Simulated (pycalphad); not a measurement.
Computed with pycalphad from the COST 507 light-alloy database (1999), at 1 atm. The database dates from 1999; later assessments differ in places, in temperatures and in the compounds included. Kinetics are ignored, which matters at the lower temperatures.

### Question
How does the equilibrium phase assembly of Al-0.37Mg-1.06Cu (at.%) change on cooling from 827 °C to 77 °C?

### Answer
```json
[
 {"T (°C)": "652.2", "phases above": "LIQUID", "phases below": "FCC_A1 + LIQUID"},
 {"T (°C)": "594.6", "phases above": "FCC_A1 + LIQUID", "phases below": "FCC_A1"},
 {"T (°C)": "447.7", "phases above": "FCC_A1", "phases below": "ALCU_THETA + FCC_A1"},
 {"T (°C)": "252.5", "phases above": "ALCU_THETA + FCC_A1", "phases below": "ALCU_THETA + FCC_A1 + SPHASE"}
]
```
Changes were sought between steps of 25 K, so a narrower field can be missed.

Database names, with the compositions (at.%) that they take in these runs: ALCU_THETA: Al 67 Cu 33; SPHASE: Al 50 Mg 25 Cu 25. FCC_A1 is fcc.
